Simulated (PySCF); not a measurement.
Precursor series Zr OH-NH2. Isolated molecules, 0 K electronic values unless said otherwise. One relaxed conformer stands for each flexible species; it need not be the lowest.

The LUMO from two functionals at the same geometries (PBE-D3(BJ)/def2-SVP), both in PySCF: PBE-D3(BJ)/def2-TZVP and TPSSh-D3(BJ)/def2-TZVP. 

| species | PBE-D3(BJ)/def2-TZVP (eV) | TPSSh-D3(BJ)/def2-TZVP (eV) |
|---|---|---|
| 0 of 4 OH replaced by NH2 | -0.64 | -0.20 |
| 1 of 4 OH replaced by NH2 ([Zr(OH)3(NH2)]) | -0.73 | -0.28 |
| 3 of 4 OH replaced by NH2 ([Zr(OH)(NH2)3]) | -0.68 | -0.24 |
| 4 of 4 OH replaced by NH2 ([Zr(NH2)4]) | -0.84 | -0.35 |

Over these rows, drawn at random from the members with no instability flagged (it was tested for open shells, ions and some series alone), PBE minus TPSSh-D3(BJ): mean -0.46 eV, from -0.49 eV to -0.44 eV.
